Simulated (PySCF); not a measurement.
Gas-phase reaction: 2 SiCl3F + F2 = 2 SiCl2F2 + 2 Cl

Energies from PySCF, thermal terms from the rigid-rotor harmonic-oscillator model, ideal gas at 1 bar. † marks an energy on the PBE0/def2-TZVP geometry and frequencies; other levels use their own. MP2 freezes the core. Open shells (unrestricted): Cl (multiplicity 2, electronic degeneracy 6); the rest are closed-shell singlets. Spin-orbit splitting is ignored; it lowers the true energy and changes the entropy of Cl. B3LYP is the form with VWN-RPA correlation. MP2 isn't extrapolated to the basis-set limit; its ΔH°(298 K) is -245.9 kJ in def2-SVP and -237.1 kJ in def2-TZVPP. The harmonic model lacks anharmonicity and excited electronic states, which grow with temperature; levels with a mode under 35 cm⁻¹ are left out.

| level | ΔE electronic, kJ | ΔH°(298 K), kJ | ΔS°(298 K), J/K | ΔG°(1200 K), kJ |
|---|---|---|---|---|
| B3LYP/def2-TZVP† | -244 | -243 | 117 | -386 |
| BLYP/def2-TZVP† | -216 | -214 | 117 | -358 |
| MP2/def2-SVP† | -248 | -246 | 117 | -389 |
| MP2/def2-TZVPP† | -239 | -237 | 117 | -380 |
| PBE/def2-TZVP† | -163 | -162 | 117 | -305 |
| PBE0/def2-TZVP | -209 | -207 | 117 | -351 |
ΔH° is lowest at MP2/def2-SVP† and highest at PBE/def2-TZVP†. No reference value is set beside these.
